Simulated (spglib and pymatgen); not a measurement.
A powder of V$_{6}$Si$_{7}$Ni$_{16}$ is cubic.

Simulated powder pattern, Fe Kα, λ = 1.93735 Å (kinematic, ideal powder, no thermal factors, no anomalous dispersion; the 18 strongest lines at most, above 1 %, up to 2θ = 90°):

```csv
2θ (°),I/Imax (%)
17.47,6.4
20.20,11
28.72,2.2
35.36,2.0
41.06,21
46.17,3.6
50.88,19
54.21,100
59.47,95
62.49,34
63.48,18
67.36,6.4
70.19,11
71.12,7.1
74.81,4.1
82.01,2.1
84.67,6.7
89.08,5.2
```

Problem. Index the lines and give the lattice centring and cell parameters.

Solution. With 1/d² = (h² + k² + l²)/a², the values of sin²θ stand in the ratios 3 : 4 : 8 : 12 : 16 : 20 : 24 : 27 : 32 : 35 : 36 : 40 : 43 : 44 : 48 : 56 : 59 : 64. Centring F, a = b = c = 11.048 Å, α = β = γ = 90.00°. Lines: 17.47° (111), 20.20° (200), 28.72° (220), 35.36° (222), 41.06° (400), 46.17° (420), 50.88° (422), 54.21° (511)+(333), 59.47° (440), 62.49° (531), 63.48° (600)+(442), 67.36° (620), 70.19° (533), 71.12° (622), 74.81° (444), 82.01° (642), 84.67° (731)+(553), 89.08° (800). The structure behind the pattern has space group Fm-3m (No. 225); the lines alone need not fix it.

Coordinates from mp-636953 of the Materials Project (computed, not measured). Analysis: spglib and pymatgen, 0.01 Å.
